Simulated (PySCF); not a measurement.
Gas-phase reaction: 4 CH3CF3 → 3 CH2FCF3 + 2 CH3

Method: PySCF energies plus ideal-gas RRHO corrections (1 bar). † marks an energy on the PBE0/def2-TZVP geometry and frequencies; other levels use their own. MP2 freezes the core. 6-31G* has spherical d functions here. Open shells (unrestricted): CH3 (multiplicity 2); the rest are closed-shell singlets. MP2 isn't extrapolated to the basis-set limit; its ΔH°(298 K) is 609.9 kJ in def2-SVP and 592.1 kJ in def2-TZVPP. The harmonic model lacks anharmonicity and excited electronic states, which grow with temperature; levels with a mode under 35 cm⁻¹ are left out. Internal rotation in CH3CF3, CH2FCF3 is treated as a harmonic vibration of one conformer, which makes the entropy rough.

| level | ΔE electronic, kJ | ΔH°(298 K), kJ | ΔS°(298 K), J/K | ΔG°(1400 K), kJ |
|---|---|---|---|---|
| HF/6-31G* | 498 | 468 | 201 | 175 |
| MP2/def2-TZVPP† | 617 | 592 | 192 | 316 |
| PBE/def2-SVP | 633 | 607 | 197 | 326 |
| r2SCAN/def2-TZVP† | 580 | 555 | 192 | 279 |
| ωB97X-V/def2-TZVP† | 610 | 585 | 192 | 309 |
ΔH° is lowest at HF/6-31G* and highest at PBE/def2-SVP. No reference value is set beside these.
